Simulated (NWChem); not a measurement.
```
              SMILES    formula  geometry optimised at
-  -----------------  ---------  ---------------------
A         o1ccc(N)c1     C4H5NO          PBE0/def2-SVP
B  C[S](C)->[Au][Cl]  C2H6AuClS          PBE0/def2-SVP
C             [ZrH4]       ZrH4          PBE0/def2-SVP
D           [Li][Cl]       LiCl          PBE0/def2-SVP
```

Rank by static isotropic polarisability, lowest first, as NWChem gives it at B3LYP/def2-SVPD; def2 core potentials past Kr. Flexible species stand in one conformer each, which need not be the lowest.

D (26.4 bohr³), C (53.6 bohr³), A (57.4 bohr³), B (96.8 bohr³)
